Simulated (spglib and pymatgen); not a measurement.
The cell below is in an arbitrary setting: basis, origin, orientation and order of atoms are not standard.

```
CELL_PARAMETERS angstrom
      2.12835     1.22133    -8.82817
      1.22271     6.22514    -8.35426
      2.53420     5.22101     4.75410
ATOMIC_POSITIONS crystal
  Er 0.98312 0.40079 0.80619
  Er 0.82716 0.05675 0.65023
  Er 0.78418 0.09973 0.15023
  Er 0.94014 0.44377 0.30619
  Ni 0.88365 0.25026 0.47821
  Ni 0.88365 0.75026 0.97821
  Ni 0.88365 0.75026 0.47821
  Ni 0.88365 0.25026 0.97821
  O  0.45844 0.92547 0.69739
  O  0.24722 0.13669 0.19739
  O  0.10164 0.08464 0.83669
  O  0.48736 0.69892 0.33669
  O  0.30886 0.57505 0.25903
  O  0.66566 0.41588 0.11973
  O  0.27788 0.30366 0.73195
  O  0.52008 0.36383 0.75903
  O  0.27994 0.80160 0.61973
  O  0.89216 0.68938 0.23195
  O  0.48942 0.19686 0.22447
  O  0.87514 0.81114 0.72447
```

Task: Reduce this cell to its standard setting and name the space group.

Result: Orthorhombic, point group mmm, Pearson symbol oP20; the primitive cell holds 20 atoms. Sites, in one of the equivalent choices of origin:

Space group Pnma (No. 62); a = 5.495 Å, b = 7.332 Å, c = 5.107 Å, α = β = γ = 90.00°

| atom | site | symmetry | x | y | z |
|---|---|---|---|---|---|
| Er | 4c | .m. | 0.0780 | 0.2500 | 0.9785 |
| Ni | 4b | -1 | 0.0000 | 0.0000 | 0.5000 |
| O | 8d | 1 | 0.1939 | 0.5524 | 0.1929 |
| O | 4c | .m. | 0.4692 | 0.2500 | 0.1056 |

Coordinates from mp-18983 of the Materials Project (computed, not measured). Worked out with spglib and pymatgen to 0.01 Å.
